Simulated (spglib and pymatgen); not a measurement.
Ca₂Os₂O₇: orthorhombic, a = 7.2109 Å, b = 10.1688 Å, c = 7.4324 Å, α = 90.00°, β = 90.00°, γ = 90.00°.

### Question
Give the spacings of the planes (313) and (1 -1 3) and the angle between them.

### Answer
d(313) = 1.701 Å, d(1 -1 3) = 2.283 Å, angle between normals 35.0°; both lie in the zone [3 -3 -2].

### Question
Compute d for (3 2 -1) and (0 3 -2) and their interplanar angle.

### Answer
d(3 2 -1) = 2.086 Å, d(0 3 -2) = 2.504 Å, angle between normals 60.5°; both lie in the zone [-1 6 9].

### Question
Compute d for (112) and (-1 3 1) and their interplanar angle.

### Answer
d(112) = 3.142 Å, d(-1 3 1) = 2.836 Å, angle between normals 65.8°; both lie in the zone [-5 -3 4].

Structure: Materials Project mp-2923, relaxed with DFT. Worked out with spglib and pymatgen to 0.01 Å.
